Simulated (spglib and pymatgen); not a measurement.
Space group Pmm2 (No. 25); a = 3.2625 Å, b = 4.2496 Å, c = 7.3728 Å, α = β = γ = 90.00°

| atom | site | symmetry | x | y | z |
|---|---|---|---|---|---|
| Sc | 1a | mm2 | 0.0000 | 0.0000 | 0.0031 |
| Sc | 1b | mm2 | 0.0000 | 0.5000 | 0.4979 |
| Ga | 1d | mm2 | 0.5000 | 0.5000 | 0.8366 |
| Ga | 1d | mm2 | 0.5000 | 0.5000 | 0.1767 |
| Ga | 1c | mm2 | 0.5000 | 0.0000 | 0.6555 |
| Cu | 1c | mm2 | 0.5000 | 0.0000 | 0.3301 |

The cell is strained by +3 % along [110]; perpendicular directions and fractional coordinates are kept.

Give the symmetry of the changed crystal and its independent sites.

Monoclinic, point group 2 (order 2, from 4), Pearson symbol mP6. (No energy is implied.) Sites in one of the equivalent settings:

Space group P2 (No. 3); a = 3.299 Å, b = 7.373 Å, c = 4.330 Å, α = γ = 90.00°, β = 91.64°

```csv
atom,site,symmetry,x,y,z
Sc,1a,2,0.0000,0.0031,0.0000
Sc,1b,2,0.0000,0.4979,0.5000
Ga,1d,2,0.5000,0.8366,0.5000
Ga,1d,2,0.5000,0.1767,0.5000
Ga,1c,2,0.5000,0.6555,0.0000
Cu,1c,2,0.5000,0.3301,0.0000
```

Coordinates from mp-1219423 of the Materials Project (computed, not measured). Worked out with spglib and pymatgen to 0.01 Å.
